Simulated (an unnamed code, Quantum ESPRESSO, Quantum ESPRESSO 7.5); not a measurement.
## Band offsets of the AlAs/ZnSe(110) superlattice, 5 + 5 layers, a = 5.62 Å

Wanted: the band alignment of the AlAs/ZnSe(110) superlattice, 5 + 5 layers, a = 5.62 Å.

Main program and level: Quantum ESPRESSO 7.5; plane-wave DFT, LDA, GBRV ultrasoft pseudopotentials (cross-check by the unnamed code with PAW datasets).

## 1. The starting structure

The cell holds 20 atoms: 5 Al, 5 As, 5 Zn and 5 Se. Cell: a = 5.620 Å, b = 3.974 Å, c = 19.870 Å, α = 90.0°, β = 90.0°, γ = 90.0°. Regions: AlAs, 10 atoms (5 Al and 5 As); ZnSe, 10 atoms (5 Zn and 5 Se). The structure's axis is c.

## 2. The superlattice in the unnamed code, atoms held

The atoms stay on the ideal cubic sites, so that each half of the superlattice is the very crystal whose bulk edges are computed below.

Contents of input.yaml:

```yaml
crystal:
  lattice:
    - [5.62, 0.0, 0.0]
    - [0.0, 3.9739401103, 0.0]
    - [0.0, 0.0, 19.8697005513]
  atoms:
    - { symbol: Al, position: [0.0, 0.0, 0.0] }
    - { symbol: As, position: [0.25, 0.5, 0.0] }
    - { symbol: Al, position: [0.5, 0.5, 0.1] }
    - { symbol: As, position: [0.75, 0.0, 0.1] }
    - { symbol: Al, position: [0.0, 0.0, 0.2] }
    - { symbol: As, position: [0.25, 0.5, 0.2] }
    - { symbol: Al, position: [0.5, 0.5, 0.3] }
    - { symbol: As, position: [0.75, 0.0, 0.3] }
    - { symbol: Al, position: [0.0, 0.0, 0.4] }
    - { symbol: As, position: [0.25, 0.5, 0.4] }
    - { symbol: Zn, position: [0.5, 0.5, 0.5] }
    - { symbol: Se, position: [0.75, 0.0, 0.5] }
    - { symbol: Zn, position: [0.0, 0.0, 0.6] }
    - { symbol: Se, position: [0.25, 0.5, 0.6] }
    - { symbol: Zn, position: [0.5, 0.5, 0.7] }
    - { symbol: Se, position: [0.75, 0.0, 0.7] }
    - { symbol: Zn, position: [0.0, 0.0, 0.8] }
    - { symbol: Se, position: [0.25, 0.5, 0.8] }
    - { symbol: Zn, position: [0.5, 0.5, 0.9] }
    - { symbol: Se, position: [0.75, 0.0, 0.9] }
kpoints:
  mp_grid: { grid: [6, 8, 1] }
hamiltonian:
  xc: lda
scf:
  occupations: { method: fermi_dirac, width: 0.02 }
  convergence: { dr2_threshold: 1.0e-08 }
output:
  eigenvalues: true
  write_potential: true
  write_density: true
  volumetric_format: npy
checkpoint:
  write: relax.run
  compress: false
  write_wavefunctions: false
```

The run is started by

```sh
$ dft run input.yaml --threads 4 --pin off --max-ram 16384MiB --backend cpu --events-out ev --progress --plain --runs-dir out
```

Numbers of over 12 decimals in the logs are rounded to 6 here.

Output:

```text
Engine: dft, x86_64-unknown-linux-gnu
Pseudopotentials: kind: paw
Pseudopotential: Al, paw, valence charge 3, recommended cutoff 420 eV (normal), Al.paw
Pseudopotential: As, paw, valence charge 15, recommended cutoff 420 eV (normal), As.paw
Pseudopotential: Zn, paw, valence charge 12, recommended cutoff 420 eV (normal), Zn.paw
Pseudopotential: Se, paw, valence charge 16, recommended cutoff 420 eV (normal), Se.paw
Functional definition: SPW92
  exchange = slater_x
  correlation = pw_c
Crystal: 20 atoms, lattice volume = 443.761 Å³
Basis set: ecut = 420 eV, 8713 PW (Γ)
Bands: 138, of which v1, the nominal top of the filled ones, is band 115 counted from 1 (114 counted from 0)
Symmetry: 4 space group operations
Space group: Pmm2 (ITA 25), of the structure as read, at distance tolerance 7.6e-5 Å
k-points: 20 of 48 (time reversal used)
Non-local potential: Al, projectors of the file, l = 0: 2, l = 1: 2, l = 2: 1
Non-local potential: As, projectors of the file, l = 0: 2, l = 1: 2, l = 2: 3, l = 3: 1
Non-local potential: Zn, projectors of the file, l = 0: 2, l = 1: 2, l = 2: 3, l = 3: 1
Non-local potential: Se, projectors of the file, l = 0: 2, l = 1: 2, l = 2: 3, l = 3: 1
PAW form: soft (Blöchl's): semilocal exchange-correlation on the pseudo side does not see the compensation charge
PAW frozen core: Al, regenerated for the run's functional, and the local potential with it (the file was generated under x = pbe(κ = 0.804, μ = 0.219515), c = pbe(β = 0.066725))
PAW frozen core: As, regenerated for the run's functional, and the local potential with it (the file was generated under x = pbe(κ = 0.804, μ = 0.219515), c = pbe(β = 0.066725))
PAW frozen core: Zn, regenerated for the run's functional, and the local potential with it (the file was generated under x = pbe(κ = 0.804, μ = 0.219515), c = pbe(β = 0.066725))
PAW frozen core: Se, regenerated for the run's functional, and the local potential with it (the file was generated under x = pbe(κ = 0.804, μ = 0.219515), c = pbe(β = 0.066725))
PAW one-centre angular grid: Al, 110 points (default); XC on 64 Gauss nodes
PAW one-centre angular grid: As, 590 points (default); XC on 64 Gauss nodes
PAW one-centre angular grid: Zn, 590 points (default); XC on 64 Gauss nodes
PAW one-centre angular grid: Se, 590 points (default); XC on 64 Gauss nodes
Initial density: superposition of atomic densities (neutral atoms: chi_scale 0, normalization atom), corrected by the library's trained network
Initial wavefunctions: pseudopotential atomic-orbital guess
Functional: x = slater, c = lda
SCF iter   1: F=—  HF=-69591.560434 eV  |F-HF|=—  |Δ(HF+E_count)|=         —  Δρ=4.68e-3  dr2=5.79e-2  ethr=1.77e-3  ⟨swp⟩=6.0  Hψ=10667  notcnv=0  defer=58
preconditioner: auto → Resta (q_TF=auto, 2.445 Å⁻¹)  ε∞=5.1  [insulator: Δε(μ)=1.149 eV  Ē_g=9.934 eV  σ=0.020 eV  W_gap=1.00  n_scr=112 (ndim 8)  ℏωp=20.1 eV  f_vac=0.044  D(μ)=0.00/eV (n_scr^D=0)  ε∞_Penn≈5.1]
SCF iter   2: F=—  HF=-69591.544948 eV  |F-HF|=—  |Δ(HF+E_count)|=   1.55e-2  Δρ=2.34e-3  dr2=1.71e-2  ethr=2.52e-5  ⟨swp⟩=2.0  Hψ=4406  notcnv=0  defer=344
SCF iter   3: F=—  HF=-69591.543679 eV  |F-HF|=—  |Δ(HF+E_count)|=   1.27e-3  Δρ=1.48e-3  dr2=5.05e-3  ethr=7.44e-6  ⟨swp⟩=2.0  Hψ=3632  notcnv=0  defer=344
SCF iter   4: F=—  HF=-69591.541567 eV  |F-HF|=—  |Δ(HF+E_count)|=   2.11e-3  Δρ=2.73e-4  dr2=3.28e-4  ethr=2.20e-6  ⟨swp⟩=2.0  Hψ=3513  notcnv=0  defer=344
SCF iter   5: F=—  HF=-69591.541572 eV  |F-HF|=—  |Δ(HF+E_count)|=   5.68e-6  Δρ=8.35e-5  dr2=3.58e-5  ethr=1.43e-7  ⟨swp⟩=2.0  Hψ=2887  notcnv=0  defer=344
SCF iter   6: F=—  HF=-69591.541585 eV  |F-HF|=—  |Δ(HF+E_count)|=   1.26e-5  Δρ=3.41e-5  dr2=4.24e-6  ethr=1.56e-8  ⟨swp⟩=2.0  Hψ=3688  notcnv=0  defer=344
SCF iter   7: F=—  HF=-69591.541641 eV  |F-HF|=—  |Δ(HF+E_count)|=   5.58e-5  Δρ=1.77e-5  dr2=1.09e-6  ethr=1.84e-9  ⟨swp⟩=2.0  Hψ=4750  notcnv=0  defer=344
SCF iter   8: F=—  HF=-69591.541641 eV  |F-HF|=—  |Δ(HF+E_count)|=   2.47e-7  Δρ=4.69e-6  dr2=1.28e-7  ethr=4.76e-10  ⟨swp⟩=2.0  Hψ=3511  notcnv=0  defer=344
SCF iter   9: F=—  HF=-69591.541640 eV  |F-HF|=—  |Δ(HF+E_count)|=   2.79e-8  Δρ=1.77e-6  dr2=1.47e-8  ethr=5.56e-11  ⟨swp⟩=2.0  Hψ=4716  notcnv=0  defer=344
SCF iter  10: F=-69591.541640 eV  HF=-69591.541640 eV  |F-HF|=5.97e-10  |Δ(HF+E_count)|=   3.22e-9  Δρ=4.84e-7  dr2=1.24e-9  ethr=4.35e-12  ⟨swp⟩=9.4  Hψ=10244  notcnv=0
SCF 1 converged in 10 iterations: F = -69591.541640 eV  dr2 = 1.24e-9
  greatest PAW one-centre occupation: 1.000 electrons in one spin orbital (limit 2), on the Se atom at site 19 (counted from 0), in its partial waves of l = 2
SCF converged after 10 iterations
Free energy (F): -69591.541640 eV
Harris-Foulkes:  -69591.541640 eV  (|F-HF|=5.97e-10)
Internal energy: -69591.541640 eV  (E = F + TS)
E sigma→0 (E₀):  -69591.541640 eV
Fermi energy:    7.402238 eV
--- Per-component energies (eV) ---
  E_band       = -3296.966022
  E_kinetic    = 1897.013878
  E_local      = -41152.672484  (includes V_loc(G=0)·N_el)
  E_nonlocal   = -3133.940030
  E_hartree    = 20105.692248
  E_xc         = -1790.448124
  E_vxc        = -1309.126778  (∫ρ·V_xc dr)
  E_paw        = -28902.223795  (= ΣΔE_a)
  E_vpaw       = 190.381072  (= ΣTr[D̂ρ^β])
  E_aug_tail   = -0.004774  (compensation charges beyond the density's cutoff)
  E_ewald      = -16644.485810
  E_core_change = 29.527251  (= ΣΔE_core)
  E_smearing   = -0.000000  (= −TS)
  E_closure    = -0.000000  (closes the sum)
  Σ components = -69591.541640   (vs F -69591.541640, Δ=0.00e0)
--- Band table (eV; the first three rows and the last of 20) ---
  k-point 0: bands = [... 111 lower, 6.6525, 6.6687, 6.6824, 6.8133, 7.9911, 8.4454, 9.0707, 9.1822, ... 19 higher]
  k-point 1: bands = [... 111 lower, 6.0141, 6.0509, 6.4359, 6.6599, 8.6888, 8.9225, 9.8348, 9.8664, ... 19 higher]
  k-point 2: bands = [... 111 lower, 5.5217, 5.5221, 5.8003, 6.5336, 9.2225, 9.4216, 9.4374, 9.6394, ... 19 higher]
  k-point 19: bands = [... 111 lower, 5.5043, 5.7809, 5.9633, 6.1053, 8.6975, 8.9245, 10.0308, 10.0937, ... 19 higher]
```

Wall time 41 s (4 threads of Intel Xeon 6975P-C (Granite Rapids), shared host); peak memory 2.1 GiB.

Read from the output:

```
free energy         : -69591.5416 eV
Fermi energy        : 7.402 eV
gap by band count   : 1.178 eV
symmetry operations : 4
```

## 3. Self-consistent run of bulk AlAs

Each bulk is run alone at the common lattice constant, to place its band edges against its own mean potential.

Level of this step: plane-wave DFT, LDA, GBRV ultrasoft pseudopotentials (Quantum ESPRESSO 7.5).

System of this step: AlAs, zinc blende at a = 5.62 Å. The structure is cubic, space group F-43m (No. 216). The conventional cell has a = 5.620 Å, b = 5.620 Å, c = 5.620 Å, α = 90.00°, β = 90.00°, γ = 90.00°. Al has 4 As at 2.43 Å nearest. As has 4 Al at 2.43 Å nearest. Farther neighbours are not listed.

Contents of a.in:

```
&control
  prefix = 'a'
  outdir = './out'
  pseudo_dir = './pseudo'
  calculation = 'scf'
  tprnfor = .true.
/
&system
  ibrav = 0
  nat = 4
  ntyp = 2
  ecutwfc = 40
  ecutrho = 200
  occupations = 'smearing'
  smearing = 'fd'
  degauss = 0.002
/
&electrons
  conv_thr = 1e-07
  mixing_beta = 0.5
  electron_maxstep = 120
/
ATOMIC_SPECIES
  Al  26.9815  al_lda_v1.uspp.F.UPF
  As  74.9216  as_lda_v1.uspp.F.UPF
CELL_PARAMETERS angstrom
  5.62000000000000 0.00000000000000 0.00000000000000
  0.00000000000000 3.97394011026840 0.00000000000000
  0.00000000000000 0.00000000000000 3.97394011026840
ATOMIC_POSITIONS crystal
  Al  0.000000000000 0.000000000000 0.000000000000
  As  0.250000000000 0.500000000000 0.000000000000
  Al  0.500000000000 0.500000000000 0.500000000000
  As  0.750000000000 0.000000000000 0.500000000000
K_POINTS automatic
  6 8 8 0 0 0
```

The run is started by

```sh
$ OMP_NUM_THREADS=1 mpirun -n 4 pw.x -nk 4 -in a.in > a.out
```

Output:

```text
Program PWSCF v.7.5 starts
[citation notice left out]

     Parallel version (MPI & OpenMP), running on       4 processor cores
     Number of MPI processes:                 4
     Threads/MPI process:                     1

     MPI processes distributed on     1 nodes
[...]
Current dimensions of program PWSCF are:
     Max number of different atomic species (ntypx) = 10
     Max number of k-points (npk) =  40000
     Max angular momentum in pseudopotentials (lmaxx) =  4
     Found identity + ( -0.5000 -0.5000 -0.5000) symmetry
     This is a supercell, fractional translations are disabled
     Message from routine setup:
     using ibrav=0 with symmetry is DISCOURAGED, use correct ibrav instead

     K-points division:     npool     =       4
     Subspace diagonalization in iterative solution of the eigenvalue problem:
     a serial algorithm will be used

     G-vector sticks info
     --------------------
     sticks:   dense  smooth     PW     G-vecs:    dense   smooth      PW
     Sum        1267    1021    315                28675    20399    3483

     Using Slab Decomposition

     bravais-lattice index     =            0
     lattice parameter (alat)  =      10.6203  a.u.
     unit-cell volume          =     598.9293 (a.u.)^3
     number of atoms/cell      =            4
     number of atomic types    =            2
     number of electrons       =        16.00
     number of Kohn-Sham states=           12
     kinetic-energy cutoff     =      40.0000  Ry
     charge density cutoff     =     200.0000  Ry
     scf convergence threshold =      1.0E-07
     mixing beta               =       0.5000
     number of iterations used =            8  plain     mixing
     Exchange-correlation= SLA  PZ   NOGX NOGC
                           (   1   1   0   0   0   0   0)

     celldm(1)=  10.620261  celldm(2)=   0.000000  celldm(3)=   0.000000
     celldm(4)=   0.000000  celldm(5)=   0.000000  celldm(6)=   0.000000

     crystal axes: (cart. coord. in units of alat)
               a(1) = (   1.000000   0.000000   0.000000 )
               a(2) = (   0.000000   0.707107   0.000000 )
               a(3) = (   0.000000   0.000000   0.707107 )

     reciprocal axes: (cart. coord. in units 2 pi/alat)
               b(1) = (  1.000000  0.000000  0.000000 )
               b(2) = (  0.000000  1.414214  0.000000 )
               b(3) = (  0.000000  0.000000  1.414214 )

     PseudoPot. # 1 for Al read from file:
     ./pseudo/al_lda_v1.uspp.F.UPF
     Pseudo is Ultrasoft + core correction, Zval =  3.0
     Generated by new atomic code, or converted to UPF format
     Using radial grid of  893 points,  3 beta functions with:
                l(1) =   0
                l(2) =   1
                l(3) =   2
     Q(r) pseudized with  8 coefficients,  rinner =    0.900   0.900   0.900
                                                       0.900   0.900

     PseudoPot. # 2 for As read from file:
     ./pseudo/as_lda_v1.uspp.F.UPF
     Pseudo is Ultrasoft + core correction, Zval =  5.0
     Generated by new atomic code, or converted to UPF format
     Using radial grid of  875 points,  6 beta functions with:
                l(1) =   0
                l(2) =   0
                l(3) =   1
                l(4) =   1
                l(5) =   2
                l(6) =   2
     Q(r) pseudized with  8 coefficients,  rinner =    1.300   1.300   1.300
                                                       1.300   1.300

     atomic species   valence    mass     pseudopotential
     Al                3.00    26.98150     Al( 1.00)
     As                5.00    74.92160     As( 1.00)

      8 Sym. Ops. (no inversion) found

   Cartesian axes

     site n.     atom                  positions (alat units)
         1        Al     tau(   1) = (   0.0000000   0.0000000   0.0000000  )
         2        As     tau(   2) = (   0.2500000   0.3535534   0.0000000  )
         3        Al     tau(   3) = (   0.5000000   0.3535534   0.3535534  )
         4        As     tau(   4) = (   0.7500000   0.0000000   0.3535534  )

     number of k points=    60  Fermi-Dirac smearing, width (Ry)=  0.0020
                       cart. coord. in units 2pi/alat
        k(    1) = (   0.0000000   0.0000000   0.0000000), wk =   0.0052083
        k(    2) = (   0.0000000   0.0000000   0.1767767), wk =   0.0208333
        k(    3) = (   0.0000000   0.0000000   0.3535534), wk =   0.0208333
        k(    4) = (   0.0000000   0.0000000   0.5303301), wk =   0.0208333
        k(    5) = (   0.0000000   0.0000000  -0.7071068), wk =   0.0104167
        k(    6) = (   0.0000000   0.1767767   0.1767767), wk =   0.0208333
        k(    7) = (   0.0000000   0.1767767   0.3535534), wk =   0.0416667
        k(    8) = (   0.0000000   0.1767767   0.5303301), wk =   0.0416667
        k(    9) = (   0.0000000   0.1767767  -0.7071068), wk =   0.0208333
        k(   10) = (   0.0000000   0.3535534   0.3535534), wk =   0.0208333
[...]
k(   60) = (  -0.5000000  -0.7071068  -0.7071068), wk =   0.0052083

     Dense  grid:    28675 G-vectors     FFT dimensions: (  48,  36,  36)

     Smooth grid:    20399 G-vectors     FFT dimensions: (  45,  32,  32)

     Initial potential from superposition of free atoms

     starting charge      15.9952, renormalised to      16.0000
     Starting wfcs are   16 randomized atomic wfcs

     Self-consistent Calculation

     iteration #  1     ecut=    40.00 Ry     beta= 0.50
     Davidson diagonalization with overlap
     ethr =  1.00E-02,  avg # of iterations =  3.2

     Threshold (ethr) on eigenvalues was too large:
     Diagonalizing with lowered threshold

     Davidson diagonalization with overlap
     ethr =  8.38E-04,  avg # of iterations =  1.1

     total energy              =     -93.02193886 Ry
     estimated scf accuracy    <       0.13671677 Ry

     iteration #  2     ecut=    40.00 Ry     beta= 0.50
[...]
total energy              =     -93.03633280 Ry
     estimated scf accuracy    <       0.01189032 Ry

     iteration #  3     ecut=    40.00 Ry     beta= 0.50
[...]
total energy              =     -93.03650081 Ry
     estimated scf accuracy    <       0.00174061 Ry

     iteration #  4     ecut=    40.00 Ry     beta= 0.50
[...]
total energy              =     -93.03664374 Ry
     estimated scf accuracy    <       0.00001381 Ry

     iteration #  5     ecut=    40.00 Ry     beta= 0.50
[...]
total energy              =     -93.03667350 Ry
     estimated scf accuracy    <       0.00000130 Ry

     iteration #  6     ecut=    40.00 Ry     beta= 0.50
[...]
total energy              =     -93.03667422 Ry
     estimated scf accuracy    <       0.00000016 Ry

     iteration #  7     ecut=    40.00 Ry     beta= 0.50
[...]
End of self-consistent calculation

          k = 0.0000 0.0000 0.0000 (  2541 PWs)   bands (ev):

    -7.2267  -5.1952  -0.7139   2.5916   2.5916   4.8349   4.8351   4.8351
     6.1307   6.8321   7.0193   9.1035

          k = 0.0000 0.0000 0.1768 (  2557 PWs)   bands (ev):

    -7.1215  -5.1892  -0.6324   2.0200   2.6902   3.8079   4.5258   4.8024
     6.5024   7.5876   7.7740   9.0837

          k = 0.0000 0.0000 0.3536 (  2591 PWs)   bands (ev):

    -6.8184  -5.2252  -0.4472   1.2904   2.3237   2.9742   3.7339   4.6668
     6.9594   8.2565   9.2494   9.5062

          k = 0.0000 0.0000 0.5303 (  2549 PWs)   bands (ev):

    -6.3620  -5.4287  -0.2540   1.0637   1.2564   2.7584   3.4053   4.3636
     7.5366   8.5159   9.7585  10.0080

          k = 0.0000 0.0000-0.7071 (  2556 PWs)   bands (ev):

    -5.8475  -5.8475   0.1837   0.1839   1.8581   1.8582   3.9070   3.9071
     8.1737   8.1739  10.7453  10.7480

          k = 0.0000 0.1768 0.1768 (  2581 PWs)   bands (ev):

    -7.0172  -5.1778  -0.5586   2.0444   2.1987   3.4174   4.3157   4.3158
     7.2324   8.1595   8.2840   8.4260

[...]
the Fermi energy is     5.5225 ev

!    total energy              =     -93.03667426 Ry
     estimated scf accuracy    <       0.00000005 Ry
     smearing contrib. (-TS)   =      -0.00000000 Ry
     internal energy E=F+TS    =     -93.03667426 Ry

     The total energy is F=E-TS. E is the sum of the following terms:
     one-electron contribution =       8.42350796 Ry
     hartree contribution      =       3.22446469 Ry
     xc contribution           =     -70.79783514 Ry
     ewald contribution        =     -33.88681177 Ry

     convergence has been achieved in   7 iterations

     Forces acting on atoms (cartesian axes, Ry/au):

     atom    1 type  1   force =     0.00000000    0.00000000    0.00000000
     atom    2 type  2   force =     0.00000847    0.00000000    0.00000000
     atom    3 type  1   force =     0.00000000    0.00000000    0.00000000
     atom    4 type  2   force =    -0.00000847    0.00000000    0.00000000

     Total force =     0.000012     Total SCF correction =     0.000152
     SCF correction compared to forces is large: reduce conv_thr to get better values

[...]
=------------------------------------------------------------------------------=
   JOB DONE.
=------------------------------------------------------------------------------=
```

Read from the output:

* free energy: -1265.8284 eV
* Fermi energy: 5.522 eV

The run needed 7 iterations to bring the estimated error under 1e-07 Ry.

[end of part 1 of 7]

[Logs are printed without paths, hosts, clocks, repeated set-up lines and the standing remarks that a program may print on its own settings, such as how far it seeks lower states.]

[Hosts, paths, dates, database ids (printed as entryN), source tags and the programs' standing remarks are cut or masked in the printed files.]

[Maps of the electrostatic potential energy from the unnamed code leave out the sawtooth potential of an applied field or a dipole correction, so their vacuum need not be flat; planar profiles and work functions include it.]
